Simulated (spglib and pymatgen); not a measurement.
Space group Cmce (No. 64); a = 15.1497 Å, b = 7.8761 Å, c = 7.9030 Å, α = 90.00°, β = 90.00°, γ = 90.00°

| atom | site | symmetry | x | y | z |
|---|---|---|---|---|---|
| Tb | 16g | 1 | 0.1263 | 0.3330 | 0.1666 |
| Tb | 4a | 2/m.. | 0.0000 | 0.0000 | 0.0000 |
| Si | 8f | m.. | 0.0000 | 0.1304 | 0.3706 |
| Sb | 8d | 2.. | 0.2052 | 0.0000 | 0.0000 |

### Question
List all atoms of the conventional cell.

### Answer
36 atoms, in fractional coordinates:

```json
[
 {"atom": "Tb", "x": "0.1263", "y": "0.1670", "z": "0.6667"},
 {"atom": "Tb", "x": "0.1263", "y": "0.3330", "z": "0.1667"},
 {"atom": "Tb", "x": "0.1263", "y": "0.6670", "z": "0.8333"},
 {"atom": "Tb", "x": "0.1263", "y": "0.8330", "z": "0.3333"},
 {"atom": "Tb", "x": "0.3737", "y": "0.1670", "z": "0.8333"},
 {"atom": "Tb", "x": "0.3737", "y": "0.3330", "z": "0.3333"},
 {"atom": "Tb", "x": "0.3737", "y": "0.6670", "z": "0.6667"},
 {"atom": "Tb", "x": "0.3737", "y": "0.8330", "z": "0.1667"},
 {"atom": "Tb", "x": "0.6263", "y": "0.1670", "z": "0.8333"},
 {"atom": "Tb", "x": "0.6263", "y": "0.3330", "z": "0.3333"},
 {"atom": "Tb", "x": "0.6263", "y": "0.6670", "z": "0.6667"},
 {"atom": "Tb", "x": "0.6263", "y": "0.8330", "z": "0.1667"},
 {"atom": "Tb", "x": "0.8737", "y": "0.1670", "z": "0.6667"},
 {"atom": "Tb", "x": "0.8737", "y": "0.3330", "z": "0.1667"},
 {"atom": "Tb", "x": "0.8737", "y": "0.6670", "z": "0.8333"},
 {"atom": "Tb", "x": "0.8737", "y": "0.8330", "z": "0.3333"},
 {"atom": "Tb", "x": "0.0000", "y": "0.0000", "z": "0.0000"},
 {"atom": "Tb", "x": "0.0000", "y": "0.5000", "z": "0.5000"},
 {"atom": "Tb", "x": "0.5000", "y": "0.0000", "z": "0.5000"},
 {"atom": "Tb", "x": "0.5000", "y": "0.5000", "z": "0.0000"},
 {"atom": "Si", "x": "0.0000", "y": "0.1304", "z": "0.3706"},
 {"atom": "Si", "x": "0.0000", "y": "0.3696", "z": "0.8706"},
 {"atom": "Si", "x": "0.0000", "y": "0.6304", "z": "0.1294"},
 {"atom": "Si", "x": "0.0000", "y": "0.8696", "z": "0.6294"},
 {"atom": "Si", "x": "0.5000", "y": "0.1304", "z": "0.1294"},
 {"atom": "Si", "x": "0.5000", "y": "0.3696", "z": "0.6294"},
 {"atom": "Si", "x": "0.5000", "y": "0.6304", "z": "0.3706"},
 {"atom": "Si", "x": "0.5000", "y": "0.8696", "z": "0.8706"},
 {"atom": "Sb", "x": "0.2052", "y": "0.0000", "z": "0.0000"},
 {"atom": "Sb", "x": "0.2052", "y": "0.5000", "z": "0.5000"},
 {"atom": "Sb", "x": "0.2948", "y": "0.0000", "z": "0.5000"},
 {"atom": "Sb", "x": "0.2948", "y": "0.5000", "z": "0.0000"},
 {"atom": "Sb", "x": "0.7052", "y": "0.0000", "z": "0.5000"},
 {"atom": "Sb", "x": "0.7052", "y": "0.5000", "z": "0.0000"},
 {"atom": "Sb", "x": "0.7948", "y": "0.0000", "z": "0.0000"},
 {"atom": "Sb", "x": "0.7948", "y": "0.5000", "z": "0.5000"}
]
```

The structure is the DFT-relaxed one (GGA, GGA+U or r2SCAN) of Materials Project entry mp-1208415. By spglib and pymatgen, symprec 0.01 Å.
